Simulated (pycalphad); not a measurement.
Source of the numbers: pycalphad with the COST 507 light-alloy database (1999); pressure 1 atm. The data set is of 1999 and partly superseded. Diffusion is slow at the low end, where real alloys seldom reach equilibrium.

Molar enthalpy of Mg-1.598Zn (wt.%) in equilibrium (SER reference):

```csv
T (°C),H (kJ/mol),phases
777,30.46,LIQUID
727,28.74,LIQUID
677,27.02,LIQUID
652,26.16,LIQUID
627,18.09,HCP_A3 + LIQUID
577,15.42,HCP_A3
552,14.64,HCP_A3
527,13.88,HCP_A3
477,12.37,HCP_A3
427,10.89,HCP_A3
377,9.44,HCP_A3
327,8.02,HCP_A3
277,6.62,HCP_A3
227,5.25,HCP_A3
177,3.90,HCP_A3
127,2.58,HCP_A3 + MGZN
77,1.25,HCP_A3 + MGZN
```

Cooling from 652 °C to 577 °C, across the freezing range, releases 10.7 kJ/mol, or 437 J/g. The slope is 34 J/(mol K) in the liquid and 31 J/(mol K) just below the solidus, where it includes any heat of precipitation. Liquidus 645 °C, solidus 590 °C. Changes were sought between steps of 25 K, so a narrower field can be missed.

Database names, with the compositions (at.%) that they take in these runs: MGZN: Zn 52 Mg 48. HCP_A3 is hcp.
